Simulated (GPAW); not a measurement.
```xyz
5
Lattice="4.5288 0.0000 0.0000 0.0000 4.5288 0.0000 0.0000 0.0000 4.5288" Properties=species:S:1:pos:R:3 pbc="T T T"
Cs     0.0000     0.0000     0.0000
Ca     2.2644     2.2644     2.2644
H      2.2644     0.0000     2.2644
H      0.0000     2.2644     2.2644
H      2.2644     2.2644     0.0000
```

Computed with PBEsol, GPAW PAW datasets PBEsol (made by gpaw-setup) (plane waves; GPAW).

The set-up and first iterations of a GPAW log for CsCaH₃ (Pm-3m, 5 atoms in the cell):

```
Input parameters:
  convergence: {bands: -2,
                density: 1e-05}
  kpts: {gamma: True,
         size: (6, 6, 6)}
  maxiter: 100
  mode: {ecut: 800,
         name: pw}
  nbands: -4
  occupations: {name: fermi-dirac,
                width: 0.01}
  symmetry: {symmorphic: False,
             tolerance: 0.0005}
  xc: PBEsol

species:
  Cs:
    name: Caesium
    Z: 55.0
    valence: 9
    core: 46
    charge: 0.0
    file: Cs.PBEsol.gz

    # Using partial waves for Cs as LCAO basis

  Ca:
    name: Calcium
    Z: 20.0
    valence: 10
    core: 10
    charge: 0.0
    file: Ca.PBEsol.gz

    # Using partial waves for Ca as LCAO basis

  H:
    name: Hydrogen
    Z: 1.0
    valence: 1
    core: 0
    charge: 0.0
    file: H.PBEsol.gz

    # Using partial waves for H as LCAO basis

Reference energy: -230239.355270  # eV

Spin-paired calculation

Convergence criteria:
 Maximum [total energy] change in last 3 cyles: 0.0005 eV / valence electron
   [... lines left out ...]

Density mixing:
  Method: separate
  Backend: pulay
  Linear mixing parameter: 0.05
  old densities: 5
  Damping of long wavelength oscillations: 50

Hamiltonian:
  XC and Coulomb potentials evaluated on a 60*60*60 grid
  External potential:
    NoExternalPotential

XC parameters: PBEsol with 2 nearest neighbor stencil

Number of atoms: 5
Number of atomic orbitals: 13
Number of bands in calculation: 15
Number of valence electrons: 22
Bands to converge: 13

Density initialized from atomic densities
  13 bands from LCAO basis set
  2 bands from random numbers

Atomic positions and initial magnetic moments

Positions:
   0 Cs     0.000000    0.000000    0.000000    ( 0.0000,  0.0000,  0.0000)
   1 Ca     2.264383    2.264383    2.264383    ( 0.0000,  0.0000,  0.0000)
   2 H      2.264383    0.000000    2.264383    ( 0.0000,  0.0000,  0.0000)
   3 H      0.000000    2.264383    2.264383    ( 0.0000,  0.0000,  0.0000)
   4 H      2.264383    2.264383    0.000000    ( 0.0000,  0.0000,  0.0000)

Unit cell:
           periodic     x           y           z      points  spacing
  1. axis:    yes    4.528766    0.000000    0.000000    30     0.1510
  2. axis:    yes    0.000000    4.528766    0.000000    30     0.1510
  3. axis:    yes    0.000000    0.000000    4.528766    30     0.1510

  Lengths:   4.528766   4.528766   4.528766
  Angles:   90.000000  90.000000  90.000000

Effective grid spacing dv^(1/3) = 0.1510
     iter     time        total  log10-change:
                         energy   eigst   dens
iter:   1 --:--:--   -17.364333   +0.74
iter:   2 --:--:--   -17.127656   +0.15  -0.89
iter:   3 --:--:--   -15.513856   -0.22  -0.93
iter:   4 --:--:--   -15.415346   -0.81  -1.36
iter:   5 --:--:--   -15.467420   -1.36  -1.58
iter:   6 --:--:--   -15.416915   -1.49  -1.58
iter:   7 --:--:--   -15.415604   -1.55  -2.26
iter:   8 --:--:--   -15.419541c  -1.61  -2.22
iter:   9 --:--:--   -15.416690c  -1.60  -2.26
iter:  10 --:--:--   -15.416721c  -1.73  -3.28
iter:  11 --:--:--   -15.416656c  -1.32  -3.21
iter:  12 --:--:--   -15.416630c  -1.29  -3.17
```

Problem. Will this run converge, and how will it end?

Solution. The run converged in 71 iterations. Its thresholds were met; that alone does not show that basis and mesh suffice. It ends on: free energy E − TS (from the program's reference atoms) -15.4166 eV; top of the valence band (on the code's own zero) 2.34 eV; gap on the k-point mesh 2.88 eV; pressure 0.33 GPa. The log goes on:

```
   [... 8 lines left out ...]
iter:  21 --:--:--   -15.416597c  -2.18  -4.51
iter:  22 --:--:--   -15.416597c  -2.06  -4.65
iter:  23 --:--:--   -15.416597c  -2.09  -4.77
iter:  24 --:--:--   -15.416597c  -1.90  -4.70
iter:  25 --:--:--   -15.416597c  -2.00  -5.31c
iter:  26 --:--:--   -15.416597c  -2.05  -5.41c
iter:  27 --:--:--   -15.416597c  -2.21  -5.71c
iter:  28 --:--:--   -15.416597c  -2.32  -6.14c
iter:  29 --:--:--   -15.416597c  -2.30  -6.18c
   [... 37 lines left out ...]
iter:  67 --:--:--   -15.416597c  -7.00  -10.65c
iter:  68 --:--:--   -15.416597c  -7.19  -10.66c
iter:  69 --:--:--   -15.416597c  -7.27  -10.69c
iter:  70 --:--:--   -15.416597c  -7.29  -10.75c
iter:  71 --:--:--   -15.416597c  -7.54c -10.80c
Converged after 71 iterations.

Dipole moment: (-0.000000, -0.000000, -0.000000) |e|*Ang

Energy contributions relative to reference atoms: (reference = -230239.355270)

Kinetic:        +13.134337
Potential:      -10.890602
External:        +0.000000
XC:             -17.033325
Entropy (-ST):   -0.000000
Local:           -0.627008
SIC:             +0.000000
--------------------------
Free energy:    -15.416597
Extrapolated:   -15.416597

Showing only first 2 kpts
 Kpt  Band  Eigenvalues  Occupancy
  0     9      1.54058    2.00000
  0    10      1.54058    2.00000
  0    11      7.91372    0.00000
  0    12      7.91372    0.00000

  1     9      1.60938    2.00000
  1    10      1.64670    2.00000
  1    11      7.80928    0.00000
  1    12      7.80928    0.00000

Fermi level: 3.07421

Gap: 2.884 eV
Transition (v -> c):
  (s=0, k=16, n=10, [0.50, 0.50, 0.00]) -> (s=0, k=16, n=11, [0.50, 0.50, 0.00])
No difference between direct/indirect transitions
Energy (eV): -15.416597

Forces in eV/Ang:
  0 Cs   -0.00000   -0.00000    0.00000
  1 Ca   -0.00000    0.00000   -0.00000
  2 H     0.00000   -0.00000    0.00000
  3 H    -0.00000    0.00000    0.00000
  4 H     0.00000    0.00000   -0.00000

Stress tensor:
    -0.002061     0.000000     0.000000
     0.000000    -0.002061     0.000000
     0.000000     0.000000    -0.002061
Stress (GPa, Voigt): [-0.3303 -0.3303 -0.3303  0.      0.      0.    ]
```

For comparison: a first run was changed to give this one (lattice scaled by 0.98), and from it to this one the free energy drops by 3.0 meV/atom, the pressure goes from -1.10 to 0.33 GPa and the gap on the mesh goes from 2.964 to 2.884 eV.

The starting cell comes from a database of computed structures (which also holds hypothetical and non-ambient phases and stackings), without a prior relaxation at this level. For this run, on top of that: lattice scaled by 0.98.

The run was DFT PBEsol, plane waves, GPAW PAW datasets PBEsol (made by gpaw-setup). Main settings of its input:

- mode = pw
- ecut = 800 eV
- xc = PBEsol
- kpts = 6 6 6
- mesh shift (steps) = 0 0 0
- occupations.name = fermi-dirac
- occupations.width = 0.01 eV
- nbands = -4
- convergence.density = 1e-05 e/electron
- convergence.bands = -2
- symmetry.symmorphic = false
- symmetry.tolerance = 0.0005
